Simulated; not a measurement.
Troubleshooting the program: a failed run on ZnO (P6_3mc, 12 atoms in the cell). The aim is a self-consistent single point with DFT, PBE, plane waves, PAW files.

Cell that was meant: a = 3.1430 Å, b = 3.1430 Å, c = 15.4226 Å, α = 90.00°, β = 90.00°, γ = 120.00°.

Part of the input:

Input for the program:
```yaml
  xc: pbe
  pseudopotentials: { paw: { folder: ./paw }, kind: paw }
scf:
  occupations: { method: fermi, width: 0.1 eV }
output:
  forces: true
  eigenvalues: true
```

The program printed (abridged):

```
Error: YAML parse error: error: line 27 column 26: unknown occupation method `fermi` (expected fermi_dirac | gaussian | methfessel_paxton | cold | fixed | tetrahedron | tetrahedron_uncorrected | explicit)
  --> <input>:27:26
   |
25 |   pseudopotentials: { paw: { folder: ./paw }, kind: paw }
26 | scf:
27 |   occupations: { method: fermi, width: 0.1 eV }
   |                          ^ unknown occupation method `fermi` (expected fermi_dirac | gaussian | methfessel_paxton | cold | fixed | tetrahedron | [...]
28 | output:
29 |   forces: true
   |
```

Question: Read the log: what does the program object to, and what is the fix?

Answer: The fault is a value that the program does not know. The key takes a closed list of words, and names differ between codes. To fix it, use one of the words that the key accepts. The program stopped before any SCF iteration.

An input that runs soundly differs in these lines (not the only fix; some lines may just follow from the change or write a value another way):
```diff
-  occupations: { method: fermi, width: 0.1 eV }
+  occupations: { method: fermi_dirac, width: 0.1 eV }
```

With that input, the run converged in 10 iterations: free energy E − TS (on the zero of these files) -23320.1939 eV; gap on the k-point mesh 0.81 eV; pressure 18.94 GPa; largest force (vector length) 0.113 eV/Å (DFT, PBE, plane waves, PAW files).

On the sound input: the starting cell was generated: these elements placed on a structure prototype, without a prior relaxation; it need not be a known phase or ordering of this composition. Its lattice was rescaled by a random factor within 2.5 % of one. With a pressure of about 19 GPa the cell is away from its equilibrium volume at this level. The program's pressure includes its estimate of the finite-basis (Pulay) stress.
